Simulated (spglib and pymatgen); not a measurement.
# Er2B6Rh in Pbam

```cif
data_B24Er8Rh4
_chemical_formula_sum 'Er8 B24 Rh4'
_space_group_name_H-M_alt 'Pbam'
_space_group_IT_number 55
_space_group_name_Hall '-P 2 2ab'
_cell_length_a 9.11085
_cell_length_b 11.43720
_cell_length_c 3.62271
_cell_angle_alpha 90.000
_cell_angle_beta 90.000
_cell_angle_gamma 90.000
loop_
_atom_site_label
_atom_site_type_symbol
_atom_site_symmetry_multiplicity
_atom_site_Wyckoff_symbol
_atom_site_fract_x
_atom_site_fract_y
_atom_site_fract_z
_atom_site_occupancy
Er1 Er 4 h 0.17740 0.08640 0.50000 1
Er2 Er 4 h 0.05560 0.37380 0.50000 1
B1 B 4 g 0.38910 0.03020 0.00000 1
B2 B 4 g 0.36650 0.18410 0.00000 1
B3 B 4 g 0.44670 0.43410 0.00000 1
B4 B 4 g 0.01730 0.21270 0.00000 1
B5 B 4 g 0.25090 0.42040 0.00000 1
B6 B 4 g 0.20570 0.26440 0.00000 1
Rh1 Rh 4 h 0.36050 0.32100 0.50000 1
```

Task: How many optical modes are there at Γ, of which symmetry, and which show in IR and Raman spectra?

Result: Point group mmm, 36 atoms in the primitive cell, 108 modes. Γ = 18Ag + 18B1g + 9B2g + 9B3g + 9Au + 9B1u + 18B2u + 18B3u. Acoustic: B1u + B2u + B3u. IR active: 8B1u + 17B2u + 17B3u. Raman active: 18Ag + 18B1g + 9B2g + 9B3g. Silent: 9Au. (Labels as in phonopy's character tables, standard setting.)

Coordinates from mp-1212905 of the Materials Project (computed, not measured). By spglib and pymatgen, symprec 0.01 Å.
